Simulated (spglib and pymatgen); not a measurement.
An unreduced description of a crystal follows.

```xyz
10
Lattice="5.2205 10.4410 5.2205 10.4410 10.4410 10.4410 10.4410 5.2205 5.2205" Properties=species:S:1:pos:R:3 pbc="T T T"
Ag    18.4521    21.6802    16.5911
Au    13.2316    16.4597    11.3706
Cl     8.0111     8.5940     6.1501
Cl    13.2316    13.8843    11.3706
Cl    18.4521    16.4597    14.0157
Cl    13.2316    11.2392     8.7255
Cl    15.8070    16.4597    11.3706
Cl    21.0972    21.6802    16.5911
Cs    15.8418    19.0699    13.9809
Cs    10.6213    13.8494     8.7604
```

### Question
Reduce this cell to its standard setting and name the space group.

### Answer
Cubic, point group m-3m, Pearson symbol cF40; the primitive cell holds 10 atoms. Sites, in one of the equivalent choices of origin:

Space group Fm-3m (No. 225); a = b = c = 10.4410 Å, α = β = γ = 90.00°

```tsv
atom	site	symmetry	x	y	z
Cs	8c	-43m	0.2500	0.2500	0.2500
Ag	4b	m-3m	0.5000	0.5000	0.5000
Au	4a	m-3m	0.0000	0.0000	0.0000
Cl	24e	4m.m	0.0000	0.0000	0.2467
```

The structure is the DFT-relaxed one (GGA, GGA+U or r2SCAN) of Materials Project entry mp-568448. Analysis: spglib and pymatgen, 0.01 Å.
